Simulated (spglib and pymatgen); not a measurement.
An unreduced description of a crystal follows.

```cif
data_S2V
_chemical_formula_sum 'S2 V1'
_space_group_name_H-M_alt 'P 1'
_space_group_IT_number 1
_cell_length_a 3.18024
_cell_length_b 7.74091
_cell_length_c 7.74091
_cell_angle_alpha 23.708
_cell_angle_beta 90.000
_cell_angle_gamma 101.854
loop_
_space_group_symop_operation_xyz
  'x, y, z'
loop_
_atom_site_label
_atom_site_type_symbol
_atom_site_fract_x
_atom_site_fract_y
_atom_site_fract_z
_atom_site_occupancy
S1 S 0.07299 0.64079 0.92480 1
S2 S 0.27548 0.04576 0.12729 1
V1 V 0.67424 0.84327 0.52605 1
```

Q: What is the symmetry of this crystal? Give space group, standard cell and sites.

A: Trigonal, point group -3m, Pearson symbol hR3; the primitive cell holds 3 atoms. Sites, in one of the equivalent choices of origin:

Space group R-3m, hexagonal axes (No. 166); a = 3.180 Å, b = 3.180 Å, c = 22.560 Å, α = 90.00°, β = 90.00°, γ = 120.00°

```json
[
 {"atom": "V", "site": "3a", "symmetry": "-3m", "x": "0.0000", "y": "0.0000", "z": "0.0000"},
 {"atom": "S", "site": "6c", "symmetry": "3m", "x": "0.0000", "y": "0.0000", "z": "0.3988"}
]
```

The structure is the DFT-relaxed one (GGA, GGA+U or r2SCAN) of Materials Project entry mp-1424931. By spglib and pymatgen, symprec 0.01 Å.
